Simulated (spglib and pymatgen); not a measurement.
```cif
data_Ga4Nd4Si4
_chemical_formula_sum 'Nd4 Ga4 Si4'
_space_group_name_H-M_alt 'I41md'
_space_group_IT_number 109
_space_group_name_Hall 'I 4bw -2'
_cell_length_a 4.21677
_cell_length_b 4.21677
_cell_length_c 14.23721
_cell_angle_alpha 90.000
_cell_angle_beta 90.000
_cell_angle_gamma 90.000
loop_
_atom_site_label
_atom_site_type_symbol
_atom_site_symmetry_multiplicity
_atom_site_Wyckoff_symbol
_atom_site_fract_x
_atom_site_fract_y
_atom_site_fract_z
_atom_site_occupancy
Nd1 Nd 4 a 0.00000 0.00000 0.12501 1
Ga1 Ga 4 a 0.00000 0.00000 0.54163 1
Si1 Si 4 a 0.00000 0.00000 0.70837 1
```

### Question
Decompose the zone-centre vibrations into irreducible representations and say which are IR or Raman active.

### Answer
Point group 4mm, 6 atoms in the primitive cell, 18 modes. Γ = 3A1 + 3B1 + 6E. Acoustic: A1 + E. IR active: 2A1 + 5E. Raman active: 2A1 + 3B1 + 5E. Silent: none. (Labels as in phonopy's character tables, standard setting.)

Structure: Materials Project mp-1220152, relaxed with DFT. Worked out with spglib and pymatgen to 0.01 Å.
